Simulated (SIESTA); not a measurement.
Input and output of a self-consistent single point for CdS (P1, 2 atoms in the cell) (SIESTA).

Level of theory: GGA PBE with spin-orbit coupling, numerical atomic orbitals DZP, PseudoDojo PBE fully relativistic norm-conserving potentials (rewritten from UPF to PSML) (SIESTA).

```yaml
crystal:
  lattice:
    - [0.00000, 2.94295, 2.94295]
    - [2.94295, 0.00000, 2.94295]
    - [2.94295, 2.94295, 0.00000]
  atoms:
    - { symbol: Cd, position: [0.99446, 0.00244, 0.99792] }
    - { symbol: S, position: [0.25554, 0.24756, 0.25208] }
```

Reference input (self-consistent single point, DFT, GGA PBE, numerical atomic orbitals DZP, PseudoDojo PBE standard norm-conserving potentials (rewritten from UPF to PSML)): XC.functional = GGA; XC.authors = PBE; potentials = PseudoDojo PBE standard; PAO.BasisSize = DZP; PAO.EnergyShift = 0.01 Ry; MeshCutoff = 400 Ry; kgrid.MonkhorstPack = 7 7 7; OccupationFunction = FD; ElectronicTemperature = 0.05 eV; MaxSCFIterations = 150; SCF.Mixer.Method = Pulay; SCF.Mixer.Weight = 0.2. This run's input differs from it in these lines:

```diff
@@ -1,2 +1,2 @@
-# files in the folder: Cd.psml S.psml (PseudoDojo PBE standard)
+# files in the folder: Cd.psml S.psml (PseudoDojo PBE fully relativistic)
 SystemName  CdS
@@ -34,2 +34,7 @@
 ElectronicTemperature        0.05 eV
+Spin                         spin-orbit
+%block DM.InitSpin
+  1 0.00 0.00 0.00
+  2 0.00 0.00 0.00
+%endblock DM.InitSpin
```

Output, abridged:

```
        iscf     Eharris(eV)        E_KS(eV)     FreeEng(eV)     dDmax    Ef(eV) dHmax(eV)
   scf:    1    -5060.561936    -5066.664833    -5066.664833  0.759445 -3.282462 11.968853
     spin moment: {S} , |S| = {   -0.00000    0.00000    0.00000 }     0.00000
   scf:    2    -5070.714992    -5068.913011    -5068.913011  0.111636 -3.424060  6.051558
     spin moment: {S} , |S| = {    0.00000   -0.00000    0.00000 }     0.00000
   scf:    3    -5069.914398    -5069.590027    -5069.590027  0.106344 -3.489164  0.504054
     spin moment: {S} , |S| = {    0.00000   -0.00000    0.00000 }     0.00000
   [... lines left out ...]
     spin moment: {S} , |S| = {    0.00000    0.00000   -0.00000 }     0.00000
   scf:    9    -5069.596179    -5069.596238    -5069.596238  0.000349 -3.654791  0.002458
     spin moment: {S} , |S| = {   -0.00000   -0.00000   -0.00000 }     0.00000
   scf:   10    -5069.596235    -5069.596238    -5069.596238  0.000018 -3.654799  0.001568
     spin moment: {S} , |S| = {    0.00000   -0.00000   -0.00000 }     0.00000
   scf:   11    -5069.596233    -5069.596238    -5069.596238  0.000032 -3.654642  0.000083
     spin moment: {S} , |S| = {   -0.00000   -0.00000   -0.00000 }     0.00000
SCF Convergence by DM+H criterion
max |DM_out - DM_in|         :     0.0000317301
max |H_out - H_in|      (eV) :     0.0000829141
SCF cycle converged after 11 iterations

Using DM_out to compute the final energy and forces

siesta: E_KS(eV) =            -5069.5962

siesta: E_KS - E_eggbox =     -5069.5962

siesta: Atomic forces (eV/Ang):
     1   -0.026742    0.235994    0.099809
     2    0.021332   -0.221720   -0.101624
   Tot   -0.005410    0.014275   -0.001815
   Max    0.235994
   Res    0.145093    sqrt( Sum f_i^2 / 3N )
   Max    0.235994    constrained

Stress tensor Voigt[x,y,z,yz,xz,xy] (kbar):       17.94       18.52       18.05       -0.68        8.08        3.81
(Free)E + p*V (eV/cell)    -5070.1744
Target enthalpy (eV/cell)    -5069.5962

siesta: Program's energy decomposition (eV):
siesta: Enl(+so)=       155.322424
   [... lines left out ...]
siesta: FreeEng =     -5069.596238
   [... lines left out ...]
siesta:     0.011198    0.002381    0.005043
siesta:     0.002381    0.011561   -0.000421
siesta:     0.005043   -0.000421    0.011263

siesta: Cell volume =         50.977773 Ang**3

siesta: Pressure (static):
siesta:                Solid            Molecule  Units
siesta:          -0.00012352         -0.00009063  Ry/Bohr**3
siesta:          -0.01134064         -0.00832146  eV/Ang**3
siesta:         -18.16971141        -13.33244145  kBar
```

The run converged in 11 iterations. Against the reference run the pressure goes from -1.70 to -1.82 GPa, the largest force moves little (0.257 to 0.258 eV/Å) and the gap on the mesh goes from 1.275 to 1.261 eV. The full log also holds: “initDM: WARNING: atom 1 has a closed-shell and cannot be polarized”.

The starting cell comes from a database of computed structures (which also holds hypothetical and non-ambient phases and stackings), without a prior relaxation at this level. Its atoms were displaced at random from the sites of space group no. 216. Values carry the incompleteness of an atom-centred basis.

Cost on one core of a shared machine: roughly 40 s.
